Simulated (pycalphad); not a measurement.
Source of the numbers: pycalphad with the COST 507 light-alloy database (1999); pressure 1 atm. The database dates from 1999; later assessments differ in places, in temperatures and in the compounds included. Diffusion is slow at the low end, where real alloys seldom reach equilibrium.

Ti-26.05Fe (at.%): equilibrium cooling sequence

```json
[
 {"T (°C)": "1124.3", "phases above": "liquid", "phases below": "bcc + liquid"},
 {"T (°C)": "1076.1", "phases above": "bcc + liquid", "phases below": "bcc + FETI"},
 {"T (°C)": "576.3", "phases above": "bcc + FETI", "phases below": "FETI + hcp"}
]
```

Changes were sought between steps of 40 K, so a narrower field can be missed.

Database names, with the compositions (at.%) that they take in these runs: FETI: Ti 50 Fe 50.
